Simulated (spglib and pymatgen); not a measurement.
# MnSe in F-43m

Space group F-43m (No. 216); a = 5.921 Å, b = 5.921 Å, c = 5.921 Å, α = 90.00°, β = 90.00°, γ = 90.00°

```csv
atom,site,symmetry,x,y,z
Mn,4a,-43m,0.0000,0.0000,0.0000
Se,4c,-43m,0.2500,0.2500,0.2500
```

Q: Expand the sites to the full conventional cell.

A: 8 atoms, in fractional coordinates:

| atom | x | y | z |
|---|---|---|---|
| Mn | 0.0000 | 0.0000 | 0.0000 |
| Mn | 0.0000 | 0.5000 | 0.5000 |
| Mn | 0.5000 | 0.0000 | 0.5000 |
| Mn | 0.5000 | 0.5000 | 0.0000 |
| Se | 0.2500 | 0.2500 | 0.2500 |
| Se | 0.2500 | 0.7500 | 0.7500 |
| Se | 0.7500 | 0.2500 | 0.7500 |
| Se | 0.7500 | 0.7500 | 0.2500 |

The structure is the DFT-relaxed one (GGA, GGA+U or r2SCAN) of Materials Project entry mp-2293. Worked out with spglib and pymatgen to 0.01 Å.
